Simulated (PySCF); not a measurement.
Gas-phase reaction: 4 H3SiSiCl3 + Si(CH3)4 → 3 SiCl4 + 4 SiH2 + 2 (CH3)2SiH2

Method: PySCF energies (xtb for GFN2) plus ideal-gas RRHO corrections (1 bar). † marks an energy on the PBE0/def2-TZVP geometry and frequencies; other levels use their own. MP2 and CCSD(T) freeze the core. All species are closed-shell singlets. B3LYP is the form with VWN-RPA correlation. H3SiSiCl3: computed as isolated molecules; such fragments, hydroxides, amides, oligomers or adducts are transient or little studied in the gas. MP2 isn't extrapolated to the basis-set limit. CCSD(T) isn't extrapolated to the basis-set limit.

GFN2-xTB gives ΔH°(298 K) = 823 kJ.

**Question.** What do CCSD(T)/def2-SVP†, MP2/def2-SVP†, B3LYP/def2-TZVP† give?

**Answer.** CCSD(T)/def2-SVP†: 850 kJ; MP2/def2-SVP†: 916 kJ; B3LYP/def2-TZVP†: 874 kJ. For scale, ΔH°(298 K) is 823 kJ at this level, 902 kJ at ωB97M-V/def2-TZVP†, and runs from 823 to 1084 kJ over the 18 levels computed († marks an energy on the PBE0/def2-TZVP geometry).
